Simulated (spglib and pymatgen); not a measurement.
# Sm$_{3}$Y in P6₃/mmc

Space group P6₃/mmc (No. 194); a = b = 7.387 Å, c = 5.894 Å, α = β = 90.00°, γ = 120.00°

```
atom  site  symmetry       x       y       z
----  ----  --------  ------  ------  ------
Sm      6h       mm2  0.1685  0.3369  0.2500
Y       2d      -6m2  0.6667  0.3333  0.2500
```

Q: Do the factor-group analysis of the Γ-point phonons.

A: Point group 6/mmm, 8 atoms in the primitive cell, 24 modes. Γ = A1g + A2g + 2B1g + E1g + 3E2g + 2A2u + B1u + B2u + 3E1u + E2u. Acoustic: A2u + E1u. IR active: A2u + 2E1u. Raman active: A1g + E1g + 3E2g. Silent: A2g + 2B1g + B1u + B2u + E2u. (Labels as in phonopy's character tables, standard setting.)

Coordinates from mp-979234 of the Materials Project (computed, not measured). Worked out with spglib and pymatgen to 0.01 Å.
